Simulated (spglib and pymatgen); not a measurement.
## Ce₃Ni₂Ge₇: a form to analyse

Space group Cmmm (No. 65); a = 4.262 Å, b = 25.280 Å, c = 4.283 Å, α = β = γ = 90.00°

```csv
atom,site,symmetry,x,y,z
Ce,4j,m2m,0.5000,0.1849,0.5000
Ce,2a,mmm,0.0000,0.0000,0.0000
Ni,4i,m2m,0.0000,0.1287,0.0000
Ge,4i,m2m,0.0000,0.4118,0.0000
Ge,4i,m2m,0.0000,0.2221,0.0000
Ge,4j,m2m,0.5000,0.4116,0.5000
Ge,2c,mmm,0.0000,0.5000,0.5000
```

Task: Which lines does a powder of this crystal give with Cu Kα radiation (λ = 1.54184 Å)?

Result: Simulated powder pattern, Cu Kα, λ = 1.54184 Å (kinematic, ideal powder, no thermal factors, no anomalous dispersion; the 30 strongest lines at most, above 1 %, up to 2θ = 90°):

| 2θ (°) | d (Å) | I/Imax (%) | hkl |
|---|---|---|---|
| 23.39 | 3.804 | 4.6 | (130) |
| 27.37 | 3.259 | 3.4 | (150) |
| 29.75 | 3.004 | 5.4 | (061) |
| 29.78 | 3.000 | 8.2 | (111) |
| 31.46 | 2.844 | 8.0 | (131) |
| 34.59 | 2.593 | 100 | (151) |
| 35.30 | 2.543 | 19 | (081) |
| 35.51 | 2.528 | 14 | (0 10 0) |
| 38.38 | 2.345 | 11 | (190) |
| 38.86 | 2.317 | 13 | (171) |
| 42.20 | 2.141 | 27 | (002) |
| 42.41 | 2.131 | 27 | (200) |
| 42.93 | 2.107 | 2.7 | (0 12 0) |
| 44.02 | 2.057 | 3.7 | (191) |
| 44.80 | 2.023 | 8.5 | (1 11 0) |
| 51.67 | 1.769 | 3.0 | (1 13 0) |
| 55.20 | 1.664 | 4.5 | (0 14 1) |
| 56.30 | 1.634 | 7.1 | (0 10 2) |
| 56.33 | 1.633 | 9.4 | (281) |
| 56.47 | 1.629 | 7.1 | (2 10 0) |
| 58.35 | 1.581 | 6.6 | (192) |
| 61.37 | 1.511 | 18 | (202) |
| 63.17 | 1.472 | 5.2 | (1 15 1) |
| 63.24 | 1.471 | 5.9 | (1 11 2) |
| 70.59 | 1.334 | 12 | (1 17 1) |
| 72.00 | 1.312 | 4.0 | (2 14 1) |
| 72.25 | 1.308 | 12 | (153) |
| 72.55 | 1.303 | 11 | (351) |
| 72.96 | 1.297 | 6.6 | (2 10 2) |
| 87.93 | 1.110 | 2.7 | (283) |

The structure is the DFT-relaxed one (GGA, GGA+U or r2SCAN) of Materials Project entry mp-1213875. Worked out with spglib and pymatgen to 0.01 Å.
